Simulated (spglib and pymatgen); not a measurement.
Space group R3c, hexagonal axes (No. 161); a = b = 8.880 Å, c = 22.734 Å, α = β = 90.00°, γ = 120.00°

| atom | site | symmetry | x | y | z |
|---|---|---|---|---|---|
| Hf | 6a | 3. | 0.0000 | 0.0000 | 0.1420 |
| Nb | 6a | 3. | 0.0000 | 0.0000 | 0.3573 |
| P | 18b | 1 | 0.3855 | 0.0491 | 0.0831 |
| O | 18b | 1 | 0.1721 | 0.1967 | 0.1958 |
| O | 18b | 1 | 0.1979 | 0.1637 | 0.3047 |
| O | 18b | 1 | 0.2046 | 0.0229 | 0.0934 |
| O | 18b | 1 | 0.0373 | 0.2010 | 0.4066 |

Problem. Compute the powder pattern for Cu Kα radiation (λ = 1.54184 Å).

Solution. Simulated powder pattern, Cu Kα, λ = 1.54184 Å (kinematic, ideal powder, no thermal factors, no anomalous dispersion; the 30 strongest lines at most, above 1 %, up to 2θ = 90°):

| 2θ (°) | I/Imax (%) | hkl |
|---|---|---|
| 13.90 | 55 | (0 1 -1 2) |
| 19.42 | 100 | (1 0 -1 4) |
| 20.00 | 79 | (1 1 -2 0) |
| 23.22 | 36 | (1 1 -2 3) |
| 24.44 | 6.4 | (2 0 -2 2) |
| 28.02 | 58 | (0 2 -2 4) |
| 31.03 | 47 | (1 1 -2 6) |
| 33.62 | 9.4 | (0 1 -1 8) |
| 34.66 | 35 | (2 1 -3 4) |
| 35.00 | 27 | (3 0 -3 0) |
| 39.43 | 7.0 | (2 0 -2 8) |
| 40.64 | 6.3 | (2 2 -4 0) |
| 42.58 | 8.1 | (0 3 -3 6)+(3 0 -3 6) |
| 44.59 | 17 | (1 2 -3 8) |
| 45.42 | 21 | (1 3 -4 4) |
| 46.40 | 9.5 | (0 2 -2 10) |
| 47.46 | 16 | (2 2 -4 6) |
| 51.00 | 22 | (2 1 -3 10) |
| 53.73 | 11 | (3 1 -4 8) |
| 54.45 | 16 | (3 2 -5 4) |
| 54.69 | 21 | (4 1 -5 0) |
| 59.42 | 14 | (1 3 -4 10) |
| 60.32 | 9.3 | (1 4 -5 6)+(4 1 -5 6) |
| 62.04 | 7.6 | (2 0 -2 14) |
| 65.89 | 8.8 | (1 2 -3 14) |
| 66.39 | 6.7 | (2 4 -6 4) |
| 70.11 | 10 | (5 1 -6 4) |
| 73.26 | 6.6 | (3 1 -4 14) |
| 80.36 | 6.4 | (2 3 -5 14) |
| 88.48 | 6.2 | (4 3 -7 10) |

The structure is the DFT-relaxed one (GGA, GGA+U or r2SCAN) of Materials Project entry mp-2713909. Worked out with spglib and pymatgen to 0.01 Å.
